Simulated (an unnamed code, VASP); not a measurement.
# Cross-check of MoWSeS3 (2H-MoS2 under 2H-WSSe, AA') between VASP and the unnamed code, part 2 of 2

Wanted: the spread between two codes on one cell, functional and k mesh. Of the first pair: The structure shown is the start of the unnamed-code relaxation below; VASP solves that cell, so the two are compared at the walk's first step.

VASP 6.6.1 and the unnamed code.

So far: Starting point; the unnamed code: relaxation, PBE with D3(BJ); VASP: single point, PBE with D3(BJ), start cell, pair 1.

## Step 3: VASP: single point, PBE with D3(BJ), start cell, pair 1 (continued)

Level of this step: PBE with D3(BJ), no spin polarisation; plane waves and PAW (S, Mo_sv, Se, W) (VASP).

Numbers of over 12 decimals in the logs are rounded to 6 here.

Parts of OUTCAR (step 3):

```text
ion  position               nearest neighbor table
   1  0.333  0.667  0.402-   4 2.47   4 2.47   4 2.47
   2  0.333  0.667  0.467-   4 2.47   4 2.47   4 2.47
   3  0.000  0.000  0.598-   6 2.51   6 2.51   6 2.51
   4  0.000  0.000  0.435-   1 2.47   2 2.47   1 2.47   2 2.47   1 2.47   2 2.47
   5  0.000  0.000  0.527-   6 2.66   6 2.66   6 2.66
   6  0.333  0.667  0.564-   3 2.51   3 2.51   3 2.51   5 2.66   5 2.66   5 2.66

  LATTYP: Found a hexagonal cell.
 ALAT       =     3.2150000000
 C/A-ratio  =    15.8063486781

 Subroutine GETGRP returns: Found  6 space group operations
 (whereof  6 operations were pure point group operations)

The static configuration has the point symmetry C_3v.

 Found     19 irreducible k-points:

   k-points           NKPTS =     19   k-points in BZ     NKDIM =     19   number of bands    NBANDS=     28

   dimension x,y,z NGX =    24 NGY =   24 NGZ =  378
   dimension x,y,z NGXF=    48 NGYF=   48 NGZF=  756

   ENCUT  =  520.0 eV  38.22 Ry    6.18 a.u.   5.98  5.98 94.49*2*pi/ulx,y,z

   NELECT =      44.0000    total number of electrons

 k-points in reciprocal lattice and weights: Automatic mesh
   0.00000000  0.00000000  0.00000000       0.007
   0.08333333  0.00000000  0.00000000       0.042
   0.16666667  0.00000000  0.00000000       0.042
   0.25000000  0.00000000  0.00000000       0.042
   0.33333333  0.00000000  0.00000000       0.042
   0.41666667 -0.00000000  0.00000000       0.042
   0.50000000  0.00000000  0.00000000       0.021
   0.08333333  0.08333333  0.00000000       0.042
   0.16666667  0.08333333  0.00000000       0.083
[...]
0.33333333  0.25000000  0.00000000       0.083
   0.33333333  0.33333333  0.00000000       0.014

 dipolmoment           0.000000      0.000000      0.029674 electrons x Angstroem

 average (electrostatic) potential at core
       1 -94.5768       2 -94.6054       3 -93.8830       4 -85.0478       5 -60.6941
       6 -48.4109

 E-fermi :  -2.0979

 k-point     1 :       0.0000    0.0000    0.0000
  band No.  band energies     occupation
    ...
     18      -4.3085      2.00000
     19      -3.4244      2.00000
     20      -2.9843      2.00000
     21      -2.9843      2.00000
     22      -2.9510      2.00000
     23      -0.7026      0.00000
     24      -0.7026      0.00000
     25      -0.6100      0.00000
     26      -0.6100      0.00000
     27       0.2449      0.00000
    ...

 k-point     2 :       0.0833    0.0000    0.0000
  band No.  band energies     occupation
    ...
     18      -4.2394      2.00000
     19      -3.5021      2.00000
     20      -3.1419      2.00000
     21      -3.1241      2.00000
     22      -2.9915      2.00000
     23      -0.8446      0.00000
     24      -0.8205      0.00000
     25      -0.7152      0.00000
     26      -0.5443      0.00000
     27      -0.0942      0.00000
    ...

 k-point     3 :       0.1667    0.0000    0.0000
  band No.  band energies     occupation
    ...
     18      -4.1542      2.00000
     19      -3.8165      2.00000
     20      -3.5978      2.00000
     21      -3.3354      2.00000
     22      -3.1463      2.00000
     23      -1.2433      0.00000
     24      -0.9446      0.00000
     25      -0.9086      0.00000
     26      -0.6140      0.00000
     27      -0.2102      0.00000
    ...

 Edisp (eV)   -2.16521

  Total      -6.23023    -6.23023   -14.13743     0.00000     0.00000     0.00000
  in kB     -21.94367   -21.94367   -49.79387     0.00000     0.00000     0.00000
  external pressure =      -31.23 kB  Pullay stress =        0.00 kB

  energy-cutoff  :      520.00
  volume of cell :      454.89
      direct lattice vectors                 reciprocal lattice vectors
     3.215000000  0.000000000  0.000000000     0.311041991  0.179580156  0.000000000
    -1.607500000  2.784272000  0.000000000     0.000000000  0.359160312  0.000000000
     0.000000000  0.000000000 50.817411000     0.000000000  0.000000000  0.019678295

 POSITION                                       TOTAL-FORCE (eV/Angst)
 -----------------------------------------------------------------------------------
      0.00000      1.85618     20.45000         0.000000      0.000000      1.420475
      0.00000      1.85618     23.71260         0.000000     -0.000000     -1.376841
      0.00000      0.00000     30.36741        -0.000000      0.000000     -2.481542
      0.00000      0.00000     22.08130        -0.000000     -0.000000      0.016978
      0.00000      0.00000     26.76260        -0.000000      0.000000      2.581957
      0.00000      1.85618     28.67332        -0.000000     -0.000000     -0.161027
 -----------------------------------------------------------------------------------
    total drift:                               -0.000000      0.000341     -0.000078

  FREE ENERGIE OF THE ION-ELECTRON SYSTEM (eV)
  ---------------------------------------------------
  free  energy   TOTEN  =       -46.0861776687 eV

  energy  without entropy=      -46.0861510930  energy(sigma->0) =      -46.08616438

 vacuum level on the upper side and lower side of the slab         3.180         2.580

 total charge
# of ion       s       p       d       tot
------------------------------------------
    1        1.364   2.301   0.000   3.666
    2        1.366   2.301   0.000   3.666
    3        1.363   2.290   0.000   3.652
    4        2.270   6.188   3.830  12.287
    5        1.485   2.267   0.054   3.805
    6        0.502   0.561   3.982   5.045
--------------------------------------------------
tot          8.349  15.906   7.865  32.121

[... 3 further parts left out ...]
```

## Step 4: Differences

Known differences besides the potentials themselves: the unnamed code cuts the interaction across the vacuum, VASP repeats the sheet with a dipole correction (LDIPOL); the data sets hold 62 valence electrons in the unnamed code (on its default PAW (the set named soft_2) files) and 44 in VASP; the cutoff is 420 eV in the unnamed code and 520 eV in VASP. Total energies have different zeros and are not compared.

Forces (eV/Å; atoms numbered as in POSCAR):

| atom | unnamed code x, y, z | VASP x, y, z |
| --- | --- | --- |
| S1 | 0.000, 0.000, 1.413 | 0.000, 0.000, 1.420 |
| S2 | 0.000, 0.000, -1.370 | 0.000, 0.000, -1.377 |
| S3 | 0.000, 0.000, -2.391 | 0.000, 0.000, -2.482 |
| Mo4 | 0.000, 0.000, 0.018 | 0.000, 0.000, 0.017 |
| Se5 | 0.000, 0.000, 2.521 | 0.000, 0.000, 2.582 |
| W6 | 0.000, 0.000, -0.192 | 0.000, 0.000, -0.161 |

The forces differ by 27 meV/Å r.m.s., which is 2.8 % of the r.m.s. force of 0.965 eV/Å (both taken over all components). Where the cell holds vacuum, a pressure given here is an average over it and none of the material.

## Step 5: unnamed code: relaxation, PBE with D3(BJ)

This run makes the geometry at which the two programs are then compared.

The structure compared here is the end of the unnamed-code relaxation.

This is the run of step 2 again, met here at its other cell.

## Step 6: VASP: single point, PBE with D3(BJ), relaxed cell, pair 2

The same cell, functional, mesh and smearing now go to VASP, with its own data sets.

File INCAR:

```
SYSTEM = MoWSeS3
PREC = Accurate
ENCUT = 520
EDIFF = 1E-06
NELM = 120
ISMEAR = -1
SIGMA = 0.05
LREAL = .FALSE.
ALGO = Normal
GGA = PE
IVDW = 12
NBANDS = 28
LASPH = .TRUE.
LORBIT = 11
LWAVE = .FALSE.
LCHARG = .FALSE.
ISIF = 2
LDIPOL = .TRUE.
IDIPOL = 3
DIPOL = 0.5 0.5 0.499
LVHAR = .TRUE.
GGA_COMPAT = .FALSE.
EFERMI = MIDGAP
NELMDL = -8
KPAR = 2
```

File POSCAR:

```
MoWSeS3
1.0
    3.1852967043      0.0000000000      0.0000000000
   -1.5926483521      2.7585478645      0.0000000000
    0.0000000000      0.0000000000     50.8174105485
S Mo Se W
3 1 1 1
Direct
    0.3333333333      0.6666666667      0.4070089046
    0.3333333333      0.6666666667      0.4682387650
    0.0000000000      0.0000000000      0.5914737911
    0.0000000000      0.0000000000      0.4376347132
    0.0000000000      0.0000000000      0.5268068250
    0.3333333333      0.6666666667      0.5608671129
```

File KPOINTS:

```
Automatic mesh
0
Gamma
12 12 1
0 0 0
```

PAW data sets: S, Mo_sv, Se and W (PBE family, release 64).

On the command line:

```sh
mpirun -np 2 vasp_std
```

What it wrote:

```text
[banner, memory and clock lines left out]
running    2 mpi-ranks, on    1 nodes
[...]
LDA part: xc-table for (Slater+PW92), standard interpolation
 [... a notice as in an earlier step ...]

 POSCAR, INCAR and KPOINTS ok, starting setup
[...]
entering main loop
       N       E                     dE             d eps       ncg     rms          rms(c)
DAV:   1     0.323001759568E+03    0.32300E+03   -0.18753E+04  1368   0.117E+03
DAV:   2    -0.750667804853E+01   -0.33051E+03   -0.32232E+03  1568   0.245E+02
DAV:   3    -0.461701185515E+02   -0.38663E+02   -0.38405E+02  1304   0.828E+01
DAV:   4    -0.471041912153E+02   -0.93407E+00   -0.92635E+00  1448   0.143E+01
[...]
DAV:  28    -0.444222174149E+02   -0.19054E-05   -0.25129E-08   720   0.490E-04    0.194E-04
DAV:  29    -0.444222188042E+02   -0.13893E-05   -0.31717E-08   724   0.403E-04    0.148E-04
DAV:  30    -0.444222195209E+02   -0.71674E-06   -0.14193E-08   700   0.279E-04
   1 F= -.46718243E+02 E0= -.46718240E+02  d E =-.652293E-05
```

Parts of OUTCAR (step 6):

```text
 Edisp (eV)   -2.29602

  Total      -0.23124    -0.23124    -0.22990    -0.00000    -0.00000     0.00000
  in kB      -0.82973    -0.82973    -0.82491    -0.00000    -0.00000     0.00000
  external pressure =       -0.83 kB  Pullay stress =        0.00 kB

 POSITION                                       TOTAL-FORCE (eV/Angst)
 -----------------------------------------------------------------------------------
     -0.00000      1.83903     20.68314         0.000000      0.000000      0.012473
     -0.00000      1.83903     23.79468        -0.000000      0.000000     -0.011640
      0.00000      0.00000     30.05717        -0.000000     -0.000000     -0.056275
      0.00000      0.00000     22.23946        -0.000000     -0.000000     -0.000811
      0.00000      0.00000     26.77096         0.000000      0.000000      0.035599
     -0.00000      1.83903     28.50181         0.000000      0.000000      0.020654
 -----------------------------------------------------------------------------------
    total drift:                               -0.000000     -0.000000      0.000503

  FREE ENERGIE OF THE ION-ELECTRON SYSTEM (eV)
  ---------------------------------------------------
  free  energy   TOTEN  =       -46.7182428612 eV

  energy  without entropy=      -46.7182363383  energy(sigma->0) =      -46.71823960

[... 1 part as in an earlier step ...]

[... 2 further parts left out ...]
[key lines of the parts left out:]
E-fermi :  -2.0573
```

## Step 7: Differences

What differs besides the data sets and the points named for the pairs above, as far as they apply: the data sets hold 62 valence electrons in the unnamed code (on its default PAW (the set named soft_2) files) and 44 in VASP. Total energies have different zeros and are not compared.

Compared:

```
              quantity  unnamed  VASP  difference
gap on the k mesh (eV)   0.839  0.863      -0.023
```

The largest component of a force difference here is 57 meV/Å. A gap on the mesh is an upper bound, since the band edges may lie between its points; neither run holds spin-orbit coupling, which can move the band edges of a compound of W. Where the cell holds vacuum, a pressure given here is an average over it and none of the material.

## Step 8: What came out

```json
{
 "r.m.s. force difference (single point, PBE with D3(BJ), start cell, pair 1)": "2.8 % of the r.m.s. force",
 "r.m.s. force difference (single point, PBE with D3(BJ), relaxed cell, pair 2)": "17 meV/Å"
}
```

What this shows: The r.m.s. force difference is 17 meV/Å (single point, PBE with D3(BJ), relaxed cell, pair 2), beyond the 12 meV/Å picked in this series as the mark of a large difference. The data sets hold unlike numbers of valence electrons (62 in the unnamed code and 44 in VASP), so part of the differences may come from the potentials. What causes the difference of the single point, PBE with D3(BJ), relaxed cell, pair 2 pair stays open here. How closely two codes agree says nothing of how well the functional describes the real material.

[Lines on the potential files, build, host, timing and source positions are cut from VASP's logs without a mark.]

[Logs are printed without paths, hosts, clocks, repeated set-up lines and the standing remarks that a program may print on its own settings, such as how far it seeks lower states.]

[Hosts, paths, dates, database ids (printed as entryN), source tags and the programs' standing remarks are cut or masked in the printed files.]

[VASP runs that did not converge can be left out without a line of their own.]
